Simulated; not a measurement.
Input:

Input for the program:
```yaml
crystal:
  periodic: [false, false, false]
  atoms:
    - {symbol: C, position_ang: [1.98166405, 0.04948824, 0.06113553]}
    - {symbol: C, position_ang: [0.60943613, -0.30249249, -0.20625904]}
    - {symbol: O, position_ang: [0.33921624, -1.32837779, -0.88981397]}
    - {symbol: C, position_ang: [-0.50420100, 0.61516288, 0.37223425]}
    - {symbol: O, position_ang: [-0.16911817, 1.56391033, 1.01639172]}
    - {symbol: C, position_ang: [-1.89757435, 0.19777581, 0.04897707]}
    - {symbol: H, position_ang: [2.16629089, 1.08546498, -0.25190654]}
    - {symbol: H, position_ang: [2.69119837, -0.63652002, -0.39650536]}
    - {symbol: H, position_ang: [2.13937676, 0.11336421, 1.14639496]}
    - {symbol: H, position_ang: [-2.06997904, 0.19901072, -1.02863637]}
    - {symbol: H, position_ang: [-2.11749847, -0.79336637, 0.44928725]}
    - {symbol: H, position_ang: [-2.59038810, 0.90496423, 0.50187187]}
    - {symbol: H, position_ang: [-0.61066765, -1.52895394, -1.04704036]}
basis:
  gaussian:
    orbitals: def2-TZVP
hamiltonian:
  xc: b3lyp
  dispersion: d3bj
total_charge: 1
relax: {f_tol: 0.002, max_steps: 150}
```

Problem. Which total energy does the run end on?

Solution. -306.92177 Eh (B3LYP-D3(BJ)/def2-TZVP). The basis has 228 functions.

It need not be the lowest isomer of its formula.
